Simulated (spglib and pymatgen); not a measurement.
TbInIr in P-62m

```cif
data_In3Ir3Tb3
_chemical_formula_sum 'Tb3 In3 Ir3'
_space_group_name_H-M_alt 'P-62m'
_space_group_IT_number 189
_space_group_name_Hall 'P -6 -2'
_cell_length_a 7.45541
_cell_length_b 7.45541
_cell_length_c 3.98489
_cell_angle_alpha 90.000
_cell_angle_beta 90.000
_cell_angle_gamma 120.000
loop_
_atom_site_label
_atom_site_type_symbol
_atom_site_symmetry_multiplicity
_atom_site_Wyckoff_symbol
_atom_site_fract_x
_atom_site_fract_y
_atom_site_fract_z
_atom_site_occupancy
Tb1 Tb 3 f 0.00000 0.59346 0.00000 1
In1 In 3 g 0.74513 0.74513 0.50000 1
Ir1 Ir 1 a 0.00000 0.00000 0.00000 1
Ir2 Ir 2 d 0.33333 0.66667 0.50000 1
```

### Question
What layers does a cut along (110) meet, and what is the surface unit cell?

### Answer
Surface mesh 3.985 Å × 12.913 Å, angle 90.0°, area 51.46 Å². The stacking repeats (up to a lateral shift) every 3.728 Å. Layers (atoms within 0.1 Å grouped), per mesh:

| layer | height (Å) | atoms | gap to next (Å) |
|---|---|---|---|
| 1 | 0.00 | In2 | 0.88 |
| 2 | 0.88 | In | 0.38 |
| 3 | 1.26 | Tb2 | 0.82 |
| 4 | 2.08 | Tb | 0.70 |
| 5 | 2.78 | Ir3 | 0.95 |

Coordinates from mp-22032 of the Materials Project (computed, not measured). (spglib and pymatgen; tolerance 0.01 Å.)
